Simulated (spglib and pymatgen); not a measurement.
**ScCo in Pm-3m**

Space group Pm-3m (No. 221); a = 3.142 Å, b = 3.142 Å, c = 3.142 Å, α = 90.00°, β = 90.00°, γ = 90.00°

```csv
atom,site,symmetry,x,y,z
Sc,1b,m-3m,0.5000,0.5000,0.5000
Co,1a,m-3m,0.0000,0.0000,0.0000
```

All Co atoms are moved by 0.15 Å along [010], the rest is kept.

Which space group has the crystal after this change?

Tetragonal, point group 4mm (order 8, from 48), Pearson symbol tP2. Geometry alone; nothing is said of energy. Sites in one of the equivalent settings:

Space group P4mm (No. 99); a = b = c = 3.1423 Å, α = β = γ = 90.00°

| atom | site | symmetry | x | y | z |
|---|---|---|---|---|---|
| Sc | 1b | 4mm | 0.5000 | 0.5000 | 0.5000 |
| Co | 1a | 4mm | 0.0000 | 0.0000 | 0.0477 |

The structure is the DFT-relaxed one (GGA, GGA+U or r2SCAN) of Materials Project entry mp-2212. Analysis: spglib and pymatgen, 0.01 Å.
